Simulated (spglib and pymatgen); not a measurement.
RbEuPO4 in Pnma

Space group Pnma (No. 62); a = 7.7100 Å, b = 5.5297 Å, c = 10.4287 Å, α = β = γ = 90.00°

```json
[
 {"atom": "Rb", "site": "4c", "symmetry": ".m.", "x": "0.1423", "y": "0.2500", "z": "0.5693"},
 {"atom": "Eu", "site": "4c", "symmetry": ".m.", "x": "0.0341", "y": "0.2500", "z": "0.1737"},
 {"atom": "P", "site": "4c", "symmetry": ".m.", "x": "0.2028", "y": "0.2500", "z": "0.8931"},
 {"atom": "O", "site": "4c", "symmetry": ".m.", "x": "0.2934", "y": "0.2500", "z": "0.0272"},
 {"atom": "O", "site": "4c", "symmetry": ".m.", "x": "0.0029", "y": "0.2500", "z": "0.9174"},
 {"atom": "O", "site": "8d", "symmetry": "1", "x": "0.2472", "y": "0.5169", "z": "0.3171"}
]
```

**Question.** How many optical modes are there at Γ, of which symmetry, and which show in IR and Raman spectra?

**Answer.** Point group mmm, 28 atoms in the primitive cell, 84 modes. Γ = 13Ag + 8B1g + 13B2g + 8B3g + 8Au + 13B1u + 8B2u + 13B3u. Acoustic: B1u + B2u + B3u. IR active: 12B1u + 7B2u + 12B3u. Raman active: 13Ag + 8B1g + 13B2g + 8B3g. Silent: 8Au. (Labels as in phonopy's character tables, standard setting.)

Structure: Materials Project mp-18169, relaxed with DFT. By spglib and pymatgen, symprec 0.01 Å.
